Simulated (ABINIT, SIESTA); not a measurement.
An ABINIT input for a self-consistent single point of MnTlCl₃ (P1, 5 atoms in the cell) (DFT, LDA (PW92), plane waves, PAW (JTH v2.0 LDA PAW)):

```
# MnTlCl3, JTH v2.0 LDA PAW
pp_dirpath "./"
pseudos "Mn.LDA_PW-JTH.xml, Tl.LDA_PW-JTH.xml, Cl.LDA_PW-JTH.xml"
acell 3*1.0
rprim
         9.3879420686    0.0000000000    0.0000000000
         0.0000000000    9.3879420686    0.0000000000
         0.0000000000    0.0000000000    9.3879420686
natom 5
ntypat 3
znucl 25 81 17
typat 1 2 3 3 3
xred
         0.5001610000    0.5079440000    0.5070570000
         0.9941230000    0.9916650000    0.9994000000
         0.0083180000    0.5123900000    0.5060010000
         0.5208940000    0.9850640000    0.4998440000
         0.4765040000    0.5029360000    0.9876980000
ecut 30
pawecutdg 60
pawxcdev 0
ixc 7
nsppol 2
spinat
      0 0 4
      0 0 0
      0 0 0
      0 0 0
      0 0 0
occopt 3
tsmear 0.02 eV
nband 35
kptopt 1
ngkpt 3 3 3
nshiftk 1
shiftk 0 0 0
nstep 80
tolvrs 1.0e-10
prtwf 0
prtden 0
```

Question: Give the SIESTA input for the same structure, mesh, smearing and functional.

Answer: This is the input that was run; spellings and numerical settings could be chosen otherwise.

```
# files in the folder: Mn.psml Tl.psml Cl.psml (PseudoDojo LDA standard)
SystemName  MnTlCl3
SystemLabel siesta

NumberOfAtoms                5
NumberOfSpecies              3
%block ChemicalSpeciesLabel
  1 25 Mn
  2 81 Tl
  3 17 Cl
%endblock ChemicalSpeciesLabel
LatticeConstant              1.0 Ang
%block LatticeVectors
     4.967885000    0.000000000    0.000000000
     0.000000000    4.967885000    0.000000000
     0.000000000    0.000000000    4.967885000
%endblock LatticeVectors
AtomicCoordinatesFormat      Fractional
%block AtomicCoordinatesAndAtomicSpecies
     0.500161000    0.507944000    0.507057000  1
    -0.005877000   -0.008335000   -0.000600000  2
     0.008318000    0.512390000    0.506001000  3
     0.520894000   -0.014936000    0.499844000  3
     0.476504000    0.502936000   -0.012302000  3
%endblock AtomicCoordinatesAndAtomicSpecies

XC.functional                LDA
XC.authors                   PW92
PAO.BasisSize                DZP
PAO.EnergyShift              0.005 Ry
MeshCutoff                   400 Ry
%block kgrid.MonkhorstPack
    3   0   0  0.0
    0   3   0  0.0
    0   0   3  0.0
%endblock kgrid.MonkhorstPack
OccupationFunction           FD
ElectronicTemperature        20.0 meV
Spin                         polarized
%block DM.InitSpin
  1 +4.00
  2 +0.00
  3 +0.00
  4 +0.00
  5 +0.00
%endblock DM.InitSpin

MaxSCFIterations             150
SCF.Mixer.Method             Broyden
SCF.Mixer.Weight             0.1
SCF.Mixer.History            8
SCF.DM.Tolerance             1.0E-04
Diag.ParallelOverK           true
WriteForces                  true
Charge.Mulliken              end
```

Basis settings and potentials, where a program has them, do not carry over. This input uses DFT, LDA PW92, numerical atomic orbitals DZP, PseudoDojo LDA standard norm-conserving potentials (rewritten from UPF to PSML). LDA parametrisations can differ slightly between programs.

The starting cell comes from a database of computed structures (which also holds hypothetical and non-ambient phases and stackings), without a prior relaxation at this level. Its atoms were displaced at random from the sites of space group no. 221. For this run, on top of that: lattice scaled by 0.98.
